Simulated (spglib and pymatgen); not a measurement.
Simulated powder pattern, Co Kα, λ = 1.79026 Å (kinematic, ideal powder, no thermal factors, no anomalous dispersion; the 14 strongest lines at most, above 1 %, up to 2θ = 90°):

```tsv
2θ (°)	I/Imax (%)
7.50	9.8
15.03	2.5
22.62	1.6
28.66	2.2
29.00	1.9
30.32	100
31.28	1.8
35.15	17
50.56	59
60.10	42
63.07	4.2
74.30	9.5
82.31	18
84.94	6.0
```

**Question.** Pick the candidate that matches the pattern.
A) Mg4Se3S, R3m, hexagonal axes (No. 160), a = b = 4.1922 Å, c = 41.0780 Å, α = β = 90.00°, γ = 120.00°
B) Mg4Te3Se, P-4m2 (No. 115), a = b = 4.4874 Å, c = 12.6380 Å, α = β = γ = 90.00°
C) Mg(InSe2)2, R-3m, hexagonal axes (No. 166), a = b = 4.0919 Å, c = 40.4819 Å, α = β = 90.00°, γ = 120.00°
D) MoSeS, P-3m1 (No. 164), a = b = 3.2525 Å, c = 13.6173 Å, α = β = 90.00°, γ = 120.00°

**Answer.** A, Mg4Se3S, R3m, hexagonal axes (No. 160), a = b = 4.1922 Å, c = 41.0780 Å, α = β = 90.00°, γ = 120.00°

Other candidates: Mg(InSe2)2, DFT-relaxed, Materials Project mp-1222200; MoSeS, DFT-relaxed, Materials Project mp-1221404; Mg4Te3Se, DFT-relaxed, Materials Project mp-1222094.

Coordinates from mp-1222134 of the Materials Project (computed, not measured). By spglib and pymatgen, symprec 0.01 Å.
